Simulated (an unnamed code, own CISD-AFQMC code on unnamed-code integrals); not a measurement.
HGa, SMILES `[GaH]` (excited triplet) (charge 0, multiplicity 3). This triplet is an excited state, 2.07 eV above the relaxed singlet at the level composite: frozen-core CCSD(T) with HF/cc-pV5Z and the correlation energy extrapolated as X^-3 from cc-pVQZ and cc-pV5Z, plus CCSDT(Q) minus CCSD(T) in cc-pVTZ // B3LYP-D3(BJ)/def2-TZVP (unnamed code).

Cartesian coordinates (Å):
```xyz
2

Ga     0.8124     0.0000     0.0000
H     -0.8124     0.0000     0.0000
```
Charge 0, spin multiplicity 3.

Frozen-core energies in cc-pVDZ from the unnamed code at a geometry from B3LYP-D3(BJ)/def2-TZVP; the HF reference has <S^2> = 2.01 and the T1 diagnostic is 0.014.

```json
[
 {"level": "HF", "energy (Ha)": "-1923.71459"},
 {"level": "MP2", "energy (Ha)": "-1923.76538"},
 {"level": "CCSD", "energy (Ha)": "-1923.78056"},
 {"level": "CCSD(T)", "energy (Ha)": "-1923.78270"}
]
```

Question: Estimate the energies of CCSDT, CCSDT(Q), phaseless AFQMC, CISD trial (own CISD-AFQMC code on the unnamed code integrals; ±0.07 mHa) and CCSDTQ, and give each level's difference from CCSDTQ.

Answer: 
```csv
level,energy (Ha),difference from CCSDTQ (mHa)
MP2,-1923.76538,17.67
CCSD,-1923.78056,2.49
CCSD(T),-1923.78270,0.35
CCSDT,-1923.78305,0.00
CCSDT(Q),-1923.78304,0.00
"phaseless AFQMC, CISD trial (own CISD-AFQMC code on the unnamed code integrals; ±0.07 mHa)",-1923.78293,0.12
CCSDTQ,-1923.78305,0.00
```
